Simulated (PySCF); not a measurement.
C3H12AlN, charge +1, doublet, at a GFN2-xTB geometry (such geometries of metal compounds can be far from the true shape) (a state made from the parent by changing its charge; the spin is typed, not shown lowest), with bond 15-14 at 1.8 times its length; CASSCF(3,5)/STO-3G run with PySCF.

PySCF was given this input:
```python
from pyscf import gto, scf, mcscf
import numpy

mol = gto.M(
    atom='''
Al   -0.14132784    0.06985167    0.11841493
C     0.05504161    2.06192096   -0.14396462
H     1.05229911    2.39927569    0.14266733
H    -0.67562037    2.56102268    0.49330567
H    -0.14131479    2.34118420   -1.18026583
C     0.43906235   -0.64894183    1.91347124
H     1.41191490   -0.24652298    2.19996897
H     0.48293595   -1.73911617    1.90432640
H    -0.29627160   -0.33838029    2.65638334
C    -1.79416486   -0.77042042   -0.68021929
H    -2.65763828   -0.42873701   -0.10859968
H    -1.74771222   -1.85884724   -0.61994327
H    -1.92533580   -0.46735114   -1.72013841
N     1.33011152   -0.65741131   -1.11446597
H     1.38778167   -2.49604919   -1.12239801
H     2.26065080   -0.33866931   -0.83708922
H     1.20078840   -0.36652646   -2.08559892
''',
    basis='sto-3g',
    charge=1,
    spin=1,
    verbose=4,
)

mf = scf.ROHF(mol)
mf.kernel()
mc = mcscf.CASSCF(mf, 5, 3)
mc.fix_spin_(ss=0.75)
mc.conv_tol = 1e-5
mc.kernel()
occ = numpy.linalg.eigvalsh(mc.fcisolver.make_rdm1(mc.ci, mc.ncas, mc.nelecas))[::-1]
ss = mc.fcisolver.spin_square(mc.ci, mc.ncas, mc.nelecas)[0]
print('natural occupations', occ.round(4), ' <S^2>', round(ss, 4))
```

### Question
What does PySCF print? Leave out banner, timings and long lists.

### Answer

```
PySCF version 2.14.0

[INPUT] verbose = 4
[INPUT] num. atoms = 17
[INPUT] num. electrons = 49
[INPUT] charge = 1
[INPUT] spin (= nelec alpha-beta = 2S) = 1
[INPUT] symmetry False subgroup None
[INPUT] Mole.unit = angstrom
[INPUT] Symbol           X                Y                Z      unit          X                Y                Z       unit  Magmom
[...]
nuclear repulsion = 231.701845092372
number of shells = 29
number of NR pGTOs = 123
number of NR cGTOs = 41
basis = sto-3g
ecp = {}

******** <class 'pyscf.scf.rohf.ROHF'> ********
method = ROHF
initial guess = minao
damping factor = 0
level_shift factor = 0
DIIS = <class 'pyscf.scf.diis.CDIIS'>
diis_start_cycle = 1
diis_space = 8
diis_damp = 0
SCF conv_tol = 1e-09
SCF conv_tol_grad = None
SCF max_cycles = 50
direct_scf = True
direct_scf_tol = 1e-13
num. doubly occ = 24  num. singly occ = 1
Set gradient conv threshold to 3.16228e-05
init E= -411.462925856085
[...]
cycle= 1 E= -411.538296529129  delta_E= -0.0754  |g|= 0.297  |ddm|= 3.09
[...]
cycle= 2 E= -411.57977348034  delta_E= -0.0415  |g|= 0.124  |ddm|= 0.465
[...]
cycle= 3 E= -411.589285822719  delta_E= -0.00951  |g|= 0.055  |ddm|= 0.203
[...]
cycle= 4 E= -411.59255321871  delta_E= -0.00327  |g|= 0.0189  |ddm|= 0.125
[...]
cycle= 5 E= -411.593207505761  delta_E= -0.000654  |g|= 0.00674  |ddm|= 0.0706
[...]
cycle= 6 E= -411.593256953883  delta_E= -4.94e-05  |g|= 0.00191  |ddm|= 0.0187
[...]
cycle= 7 E= -411.59326052262  delta_E= -3.57e-06  |g|= 0.00119  |ddm|= 0.00793
[...]
cycle= 8 E= -411.593261676426  delta_E= -1.15e-06  |g|= 0.000324  |ddm|= 0.00357
[...]
cycle= 9 E= -411.593261817687  delta_E= -1.41e-07  |g|= 0.000193  |ddm|= 0.00128
[...]
cycle= 10 E= -411.593261855452  delta_E= -3.78e-08  |g|= 7.44e-05  |ddm|= 0.000538
[...]
cycle= 11 E= -411.593261860253  delta_E= -4.8e-09  |g|= 1.81e-05  |ddm|= 0.000151
[...]
cycle= 12 E= -411.593261860627  delta_E= -3.74e-10  |g|= 7e-06  |ddm|= 5.06e-05
[...]
Extra cycle  E= -411.593261860657  delta_E= -2.98e-11  |g|= 3.27e-06  |ddm|= 1.66e-05
converged SCF energy = -411.593261860657

******** <class 'pyscf.mcscf.mc1step.CASSCF'> ********
CAS (2e+1e, 5o), ncore = 23, nvir = 13
max_cycle_macro = 50
max_cycle_micro = 4
conv_tol = 1e-05
conv_tol_grad = None
orbital rotation max_stepsize = 0.02
orbital rotation threshold for CI restart = 0.01
augmented hessian ah_max_cycle = 30
augmented hessian ah_conv_tol = 1e-12
augmented hessian ah_linear dependence = 1e-14
augmented hessian ah_level shift = 1e-08
augmented hessian ah_start_tol = 2.5
augmented hessian ah_start_cycle = 3
augmented hessian ah_grad_trust_region = 3
kf_trust_region = 3
kf_interval = 4
ci_response_space = 4
ci_grad_trust_region = 3
with_dep4 0
natorb = False
canonicalization = True
sorting_mo_energy = False
ao2mo_level = 2
internal_rotation = False
******** <class 'pyscf.fci.addons.SpinPenaltyFCISolver'> ********
max. cycles = 50
conv_tol = 1e-08
davidson only = True
linear dependence = 1e-12
level shift = 0.001
max iter space = 12
nroots = 1
pspace_size = 400
spin = None
CASCI E = -411.596854331825  S^2 = 0.7500000
Set conv_tol_grad to 0.00316228
macro iter   1 ( 21 JK    4 micro), CASSCF E = -411.601418392631  dE = -4.56406081e-03  S^2 = 0.7500000
               |grad[o]|=0.0114  |grad[c]|=0.0125  |ddm|=0.0129  |maxRot[o]|=0.308
macro iter   2 ( 21 JK    4 micro), CASSCF E = -411.601789216773  dE = -3.70824143e-04  S^2 = 0.7500000
               |grad[o]|=0.00768  |grad[c]|=0.004  |ddm|=0.00128  |maxRot[o]|=0.178
macro iter   3 ( 21 JK    4 micro), CASSCF E = -411.602878821364  dE = -1.08960459e-03  S^2 = 0.7500000
               |grad[o]|=0.00355  |grad[c]|=0.00604  |ddm|=0.00356  |maxRot[o]|= 0.31
macro iter   4 ( 21 JK    4 micro), CASSCF E = -411.604820174645  dE = -1.94135328e-03  S^2 = 0.7500000
               |grad[o]|=0.00381  |grad[c]|=0.00551  |ddm|=0.00466  |maxRot[o]|= 0.31
macro iter   5 ( 21 JK    4 micro), CASSCF E = -411.605934150077  dE = -1.11397543e-03  S^2 = 0.7500000
               |grad[o]|=0.0033  |grad[c]|=0.00306  |ddm|=0.00439  |maxRot[o]|=0.311
macro iter   6 ( 21 JK    4 micro), CASSCF E = -411.606694652670  dE = -7.60502593e-04  S^2 = 0.7500000
               |grad[o]|=0.00232  |grad[c]|=0.00474  |ddm|=0.0303  |maxRot[o]|=0.306
macro iter   7 ( 21 JK    4 micro), CASSCF E = -411.608556368706  dE = -1.86171604e-03  S^2 = 0.7500000
               |grad[o]|=0.00694  |grad[c]|=0.00314  |ddm|=0.0629  |maxRot[o]|= 0.31
macro iter   8 ( 21 JK    4 micro), CASSCF E = -411.611452753749  dE = -2.89638504e-03  S^2 = 0.7500000
               |grad[o]|=0.0155  |grad[c]|=0.00409  |ddm|= 0.08  |maxRot[o]|=0.309
macro iter   9 ( 21 JK    4 micro), CASSCF E = -411.615392712206  dE = -3.93995846e-03  S^2 = 0.7500000
               |grad[o]|=0.0236  |grad[c]|=0.00658  |ddm|=0.145  |maxRot[o]|=0.226
macro iter  10 ( 21 JK    4 micro), CASSCF E = -411.616042235286  dE = -6.49523080e-04  S^2 = 0.7500000
               |grad[o]|=0.0174  |grad[c]|=0.00783  |ddm|=0.103  |maxRot[o]|=0.0608
macro iter  11 ( 19 JK    4 micro), CASSCF E = -411.616491009683  dE = -4.48774397e-04  S^2 = 0.7500000
               |grad[o]|=0.00948  |grad[c]|=0.00638  |ddm|=0.0455  |maxRot[o]|=0.0606
macro iter  12 ( 14 JK    4 micro), CASSCF E = -411.616708968145  dE = -2.17958462e-04  S^2 = 0.7500000
               |grad[o]|=0.00583  |grad[c]|=0.00335  |ddm|=0.0287  |maxRot[o]|=0.0442
macro iter  13 ( 16 JK    4 micro), CASSCF E = -411.616858505038  dE = -1.49536893e-04  S^2 = 0.7500000
               |grad[o]|=0.0036  |grad[c]|=0.00185  |ddm|=0.0143  |maxRot[o]|=0.0713
macro iter  14 ( 11 JK    2 micro), CASSCF E = -411.616897158386  dE = -3.86533481e-05  S^2 = 0.7500000
               |grad[o]|=0.00182  |grad[c]|=0.000882  |ddm|=0.00767  |maxRot[o]|=0.0521
macro iter  15 (  5 JK    1 micro), CASSCF E = -411.616901579874  dE = -4.42148780e-06  S^2 = 0.7500000
               |grad[o]|=0.000895  |grad[c]|=0.000773  |ddm|=0.00213  |maxRot[o]|=0.0263
macro iter  16 (  3 JK    1 micro), CASSCF E = -411.616902327499  dE = -7.47624881e-07  S^2 = 0.7500000
               |grad[o]|=0.000722  |grad[c]|=0.000178  |ddm|=0.0021  |maxRot[o]|=0.00143
1-step CASSCF converged in  16 macro (278 JK  56 micro) steps
CASSCF canonicalization
Density matrix diagonal elements [1.68217929 1.24187146 0.02481837 0.0388467  0.01228418]
CASSCF energy = -411.616902327499
CASCI E = -411.616902327499  E(CI) = -2.73781287314284  S^2 = 0.7500000
natural occupations [1.9457e+00 1.0001e+00 4.6800e-02 6.8000e-03 6.0000e-04]  <S^2> 0.75
```
